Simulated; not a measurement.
Some atoms of an NVE trajectory of composition Si15As, cell Si60As4, brought to this temperature after a much hotter stage [in the run: it was liquid; mean temperature 2109 K (target 2090 K); density 2.55 g/cm³, volume +6 % from the start cell's]; time step 2.0 fs, velocity Verlet. Computed with PBE (plane waves, norm-conserving potentials). On the run's last frame a denser k-mesh moved the forces by 0.092 eV/Å rms, the static pressure by 0.08 GPa and the free energy by 5 meV/atom, which is about how far such values are converged.

| atom | mass (u) | x y z (Å) | v (Å/fs) | F (eV/Å) |
|---|---|---|---|---|
| Si1 | 28.085 | 4.77391 14.69085 10.86352 | -0.005124 0.003265 0.001422 | -0.3358 -0.0700 -0.6960 |
| Si9 | 28.085 | 0.53986 13.59522 5.52625 | -0.002502 -0.001690 0.000492 | -2.4425 1.0592 0.1687 |
| Si12 | 28.085 | 17.53383 -0.96621 4.79510 | 0.002225 0.001053 -0.005218 | -1.4717 0.2949 -0.0209 |
| Si18 | 28.085 | 2.98817 2.73002 0.93411 | -0.023485 0.000037 0.010656 | -1.2368 -0.6375 0.3022 |
| Si43 | 28.085 | -7.41369 21.13609 2.13306 | -0.006615 -0.004930 0.009474 | 0.1566 0.1914 0.0203 |
| Si47 | 28.085 | 12.91814 -0.25620 22.06484 | -0.012402 -0.007564 0.017920 | -0.2775 1.0459 -0.3285 |

Problem. Give their positions one step later.

Solution. x' = x + vΔt + FΔt²/(2m), with 1 eV/(Å·u) = 0.0096485 Å/fs².
| atom | x' y' z' (Å) |
|---|---|
| Si1 | 4.76343 14.69733 10.86589 |
| Si9 | 0.53318 13.59256 5.52735 |
| Si12 | 17.53727 -0.96390 4.78465 |
| Si18 | 2.94035 2.72965 0.95563 |
| Si43 | -7.42681 21.12636 2.15202 |
| Si47 | 12.89314 -0.27060 22.10045 |
